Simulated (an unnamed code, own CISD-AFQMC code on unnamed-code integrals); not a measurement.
BF, SMILES `[B]F` (excited triplet) (charge 0, multiplicity 3). This triplet is an excited state, 3.62 eV above the relaxed singlet at the level composite: frozen-core CCSD(T) with HF/cc-pV5Z and the correlation energy extrapolated as X^-3 from cc-pVQZ and cc-pV5Z, plus CCSDT(Q) minus CCSD(T) in cc-pVTZ // B3LYP-D3(BJ)/def2-TZVP (unnamed code).

Cartesian coordinates (Å):
```xyz
2

B      0.6573     0.0000     0.0000
F     -0.6573     0.0000     0.0000
```
Charge 0, spin multiplicity 3.

Frozen-core correlation energies in cc-pVDZ at a geometry from B3LYP-D3(BJ)/def2-TZVP, on an HF energy of -124.01391 Ha (<S^2> = 2.00). Wave-function levels are from the unnamed code, the walk from an own CISD-AFQMC code on the unnamed code integrals (time step 0.005/Ha, trial state from CCSD amplitudes, largest double 0.04).

| level | correlation energy (mHa) |
|---|---|
| MP2 | -222.5 |
| CCSD | -228.9 |
| CCSD(T) | -233.3 |
| CCSDTQ | -234.2 |

Question: What correlation energy does phaseless AFQMC give, and where does it lie among these levels?

Answer: -233.6 ± 0.3 mHa (one standard error). AFQMC minus each level: MP2 -11.0 mHa, CCSD -4.7 mHa, CCSD(T) -0.3 mHa, CCSDTQ +0.6 mHa.
